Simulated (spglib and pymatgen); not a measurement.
# Sc$_{3}$Si$_{3}$Ir in Pnma

Space group Pnma (No. 62); a = 11.6547 Å, b = 4.0497 Å, c = 10.1972 Å, α = 90.00°, β = 90.00°, γ = 90.00°

```tsv
atom	site	symmetry	x	y	z
Sc	4c	.m.	0.0198	0.2500	0.8771
Sc	4c	.m.	0.1021	0.2500	0.5801
Sc	4c	.m.	0.2005	0.7500	0.3412
Si	4c	.m.	0.3216	0.2500	0.4862
Si	4c	.m.	0.3422	0.2500	0.2508
Si	4c	.m.	0.0454	0.2500	0.3073
Ir	4c	.m.	0.1765	0.2500	0.1106
```

The cell is strained by +3 % along [001]; perpendicular directions and fractional coordinates are kept.

Task: Which space group has the crystal after this change?

Result: Orthorhombic, point group mmm (order 8, from 8), Pearson symbol oP28. (No energy is implied.) Sites in one of the equivalent settings:

Space group Pnma (No. 62); a = 11.655 Å, b = 4.050 Å, c = 10.503 Å, α = β = γ = 90.00°

```csv
atom,site,symmetry,x,y,z
Sc,4c,.m.,0.0198,0.2500,0.8771
Sc,4c,.m.,0.1021,0.2500,0.5801
Sc,4c,.m.,0.2005,0.7500,0.3412
Si,4c,.m.,0.3216,0.2500,0.4862
Si,4c,.m.,0.3422,0.2500,0.2508
Si,4c,.m.,0.0454,0.2500,0.3073
Ir,4c,.m.,0.1765,0.2500,0.1106
```

Coordinates from mp-1194432 of the Materials Project (computed, not measured). Worked out with spglib and pymatgen to 0.01 Å.
